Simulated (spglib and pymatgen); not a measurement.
Simulated powder pattern, Co Kα, λ = 1.79026 Å (kinematic, ideal powder, no thermal factors, no anomalous dispersion; the 14 strongest lines at most, above 1 %, up to 2θ = 90°):

```
2θ (°)  I/Imax (%)
------  ----------
30.43           10
35.13           79
36.49           49
43.75           22
45.25           58
46.81          100
47.89           28
52.09           12
53.09           39
55.80           20
56.01           37
66.14           18
74.26           15
80.64           14
```

Pick the candidate that matches the pattern.
A) SnSe, Fm-3m (No. 225), a = b = c = 6.0209 Å, α = β = γ = 90.00°
B) SnS2, P-3m1 (No. 164), a = b = 3.6743 Å, c = 6.2288 Å, α = β = 90.00°, γ = 120.00°
C) SnPd, Pnma (No. 62), a = 6.0046 Å, b = 4.0062 Å, c = 6.5018 Å, α = β = γ = 90.00°
D) SnS, Cmcm (No. 63), a = 4.0904 Å, b = 11.7962 Å, c = 4.0903 Å, α = β = γ = 90.00°

C, SnPd, Pnma (No. 62), a = 6.0046 Å, b = 4.0062 Å, c = 6.5018 Å, α = β = γ = 90.00°

Other candidates: SnS, DFT-relaxed, Materials Project mp-559676; SnS2, DFT-relaxed, Materials Project mp-1170; SnSe, DFT-relaxed, Materials Project mp-2693.

The structure is the DFT-relaxed one (GGA, GGA+U or r2SCAN) of Materials Project entry mp-2369. By spglib and pymatgen, symprec 0.01 Å.
